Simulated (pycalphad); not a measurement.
# Effect of Li content in Al-Mg-Li

CALPHAD calculation (pycalphad, COST 507 light-alloy database (1999)), 1 atm. These are 1990s assessments: newer ones move some temperatures and phases. Amounts are mole fractions of atoms.

```
alloy                    liquidus (K)  first solid  solidus (K)  phases at 620 K
-----------------------  ------------  -----------  -----------  ---------------
Al-6.48Mg-0.83Li (at.%)           904          fcc          837         fcc 1.00
Al-6.48Mg-1.24Li (at.%)           904          fcc          835         fcc 1.00
Al-6.48Mg-1.65Li (at.%)           903          fcc          833         fcc 1.00
Al-6.48Mg-4.95Li (at.%)           900          fcc          815         fcc 1.00
```
